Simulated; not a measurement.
A self-consistent single point of Ca₃Si₂O₇ (P1, 12 atoms in the cell) with the unnamed code.

Level of theory: PBE (plane waves, PAW; the unnamed code).

```
CELL_PARAMETERS angstrom
     -1.84473     1.84473     9.63990
      1.84473    -1.84473     9.63990
      1.84473     1.84473    -9.63990
ATOMIC_POSITIONS crystal
  Ca 0.49922 0.49410 0.99378
  Ca 0.30846 0.32122 0.99846
  Ca 0.67712 0.69253 0.00038
  Si 0.09374 0.09596 0.99337
  Si 0.90018 0.90576 0.00286
  O  0.00356 0.99604 0.99827
  O  0.59851 0.08932 0.50036
  O  0.10523 0.59705 0.50943
  O  0.40222 0.90506 0.49862
  O  0.89898 0.40438 0.49726
  O  0.20156 0.19161 0.00325
  O  0.81123 0.80698 0.00395
```

Reference input (self-consistent single point, DFT, PBE, plane waves, default PAW files): basis.ecutwfc = 30.9 Ry; kpoints.mp_grid.grid = 4 4 6; hamiltonian.xc = pbe; hamiltonian.pseudopotentials = {kind: paw} (the program's default PAW files); scf.occupations.method = cold; scf.occupations.width = 0.0073 Ry. This run's input differs from it in these lines:

Input for the unnamed code:
```diff
@@ -20,3 +20,3 @@
 basis:
-  ecutwfc: 30.9 Ry
+  ecutwfc: 24.6 Ry
 kpoints:
```

Output (repeated stretches shortened):

```
SCF iter   1: F=—  HF=-10709.540194 eV  |F-HF|=—  |Δ(HF+E_count)|=         —  Δρ=9.23e-3  dr2=3.21e-2  ethr=1.77e-3  ⟨swp⟩=10.6  Hψ=14129  notcnv=0  defer=1
all-band conjugate gradients solve this SCF's bands
preconditioner: auto → Resta (q_TF=auto, 2.512 Å⁻¹)
SCF iter   2: F=—  HF=-10709.542527 eV  |F-HF|=—  |Δ(HF+E_count)|=   2.33e-3  S|Δr|=    0.00e0  Δρ=3.69e-3  dr2=4.85e-3  ethr=4.01e-5  ⟨swp⟩=2.0  Hψ=4513  notcnv=0  defer=1
   [... lines left out ...]
SCF iter   6: F=—  HF=-10709.546510 eV  |F-HF|=—  |Δ(HF+E_count)|=   9.95e-6  S|Δr|=    0.00e0  Δρ=2.62e-5  dr2=5.89e-7  ethr=4.92e-9  ⟨swp⟩=2.0  Hψ=4492  notcnv=0  defer=1
SCF iter   7: F=—  HF=-10709.546510 eV  |F-HF|=—  |Δ(HF+E_count)|=   3.05e-7  S|Δr|=    0.00e0  Δρ=1.10e-5  dr2=1.31e-7  ethr=1.25e-10  ⟨swp⟩=10.5  Hψ=12385  notcnv=0
SCF iter   8: F=-10709.546510 eV  HF=-10709.546510 eV  |F-HF|=4.45e-8  |Δ(HF+E_count)|=   1.27e-8  S|Δr|=    0.00e0  Δρ=7.36e-6  dr2=5.77e-8  ethr=1.25e-10  ⟨swp⟩=4.0  Hψ=8202  notcnv=0
SCF 1 converged in 8 iterations: F = -10709.546510 eV  dr2 = 5.77e-8
Stability not checked (fill_not_monotonic)
Free energy (F): -10709.546510 eV
Internal energy: -10709.546510 eV  (E = F + TS)
E sigma→0 (E₀):  -10709.546510 eV
Fermi energy:    10.647477 eV
--- Forces (eV/Å), atoms counted from 1 ---
  atom   1  Ca     0.07587584    -0.02471350     0.01032084
  atom   2  Ca    -0.02453123     0.05809177     0.01855677
  atom   3  Ca    -0.09488626     0.06485610     0.10092630
  atom   4  Si     0.05130810     0.20047992    -0.33799055
  atom   5  Si    -0.12466029    -0.01175207     0.26774931
   [... lines left out ...]
  atom  12  O      0.03709506    -0.10005559     0.67534238
--- Stress (GPa, compression-positive) ---
      -10.875622      -0.051857       0.045288
       -0.051857     -10.625504      -0.100458
        0.045289      -0.100458     -12.019155
  P = ⅓ Tr σ = -11.1734 GPa (-111.734 kbar)
  The stress holds the Pulay correction. Without it, at fixed plane waves, as pw.x and ABINIT print it: P = -20.7698 GPa
```

The run converged in 8 iterations. Against the reference run the free energy rises by 90.3 meV/atom, the pressure goes from -10.59 to -11.17 GPa, the largest force goes from 1.243 to 1.292 eV/Å and the gap on the mesh goes from 3.313 to 3.281 eV.

The starting cell was generated: these elements placed on a structure prototype, without a prior relaxation; it need not be a known phase or ordering of this composition. Its atoms were displaced at random. Forces in this geometry exceed 1 eV/Å. The unnamed code's pressure includes its estimate of the finite-basis (Pulay) stress. Without the estimate this run gives -20.77 GPa. The cutoff lies below the one recommended for these files.
